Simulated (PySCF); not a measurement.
NaH, SMILES [NaH].

The structure is a stationary point at B3LYP-D3(BJ)/def2-TZVPD.

These are PySCF with PBE/def2-TZVPD values and carry that method's errors.

Computed frontier levels, gap, dipole moment and polarisability:
- highest occupied level: -4.25 eV
- lowest empty level: -1.80 eV
- orbital gap: 2.44 eV
- dipole moment: 5.70 D
- quadrupole, principal values (traceless, Buckingham form, about the centre of nuclear charge): -6.00, 3.00, 3.00 D·Å
- mean static polarisability: 47.7 bohr³ (7.07 Å³)
- polarisability, principal values: 42.6, 42.6, 57.9 bohr³
